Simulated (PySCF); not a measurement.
Gas-phase reaction: SnH₄ + 2 NO ⇌ SnO₂ + N₂ + 4 H

Computed with PySCF and rigid-rotor harmonic-oscillator thermochemistry at 1 bar. † marks an energy on the PBE0/def2-TZVP geometry and frequencies; other levels use their own. MP2 freezes the core. Open shells (unrestricted): NO (multiplicity 2), H (multiplicity 2); the rest are closed-shell singlets. Spin-orbit splitting is ignored; it lowers the true energy and changes the entropy of NO. B3LYP is the form with VWN-RPA correlation. Sn: scalar-relativistic def2 core potential, no spin-orbit coupling. SnO₂: computed as isolated molecules; such fragments, hydroxides, amides, oligomers or adducts are transient or little studied in the gas. MP2 isn't extrapolated to the basis-set limit.

MP2/def2-TZVPP† gives ΔH°(298 K) = 445 kJ.

Q: What do MP2/def2-SVP†, PBE/def2-SVP, B3LYP/def2-TZVP† give?

A: MP2/def2-SVP†: 511 kJ; PBE/def2-SVP: 607 kJ; B3LYP/def2-TZVP†: 605 kJ. For scale, ΔH°(298 K) is 445 kJ at this level, 617 kJ at ωB97M-V/def2-TZVP†, and runs from 445 to 679 kJ over the 18 levels computed.
